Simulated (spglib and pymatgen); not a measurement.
Film: K2WCl6, Fm-3m (No. 225), a = b = c = 9.8369 Å, α = β = γ = 90.00°.

Substrate: Si, Fd-3m, origin choice 1 (No. 227), a = b = c = 5.4437 Å, α = β = γ = 90.00°; face (001).

Find a small coincidence cell for low-index faces of K2WCl6 on Si (001), and its misfit.

One answer among several that fit: lattice matching after Zur and McGill, cells up to 250 Å², about 3 % in length and 1 % in angle, strain as put on the film; geometry alone, chemistry at the interface ignored.

```json
[
 {"film face": "(001)", "film meshes": "4", "substrate meshes": "13", "area (Å²)": "192.6", "side 1 (Å)": "13.88", "side 2 (Å)": "13.88", "angle (°)": "90.0", "strain 1 (%)": "-0.2", "strain 2 (%)": "-0.2"},
 {"film face": "(110)", "film meshes": "none", "substrate meshes": "–", "area (Å²)": "–", "side 1 (Å)": "–", "side 2 (Å)": "–", "angle (°)": "–", "strain 1 (%)": "–", "strain 2 (%)": "–"},
 {"film face": "(111)", "film meshes": "none", "substrate meshes": "–", "area (Å²)": "–", "side 1 (Å)": "–", "side 2 (Å)": "–", "angle (°)": "–", "strain 1 (%)": "–", "strain 2 (%)": "–"},
 {"film face": "(211)", "film meshes": "none", "substrate meshes": "–", "area (Å²)": "–", "side 1 (Å)": "–", "side 2 (Å)": "–", "angle (°)": "–", "strain 1 (%)": "–", "strain 2 (%)": "–"}
]
```

Si: The structure is the DFT-relaxed one (GGA, GGA+U or r2SCAN) of Materials Project entry mp-149.

The structure is the DFT-relaxed one (GGA, GGA+U or r2SCAN) of Materials Project entry mp-568914. By spglib and pymatgen, symprec 0.01 Å.
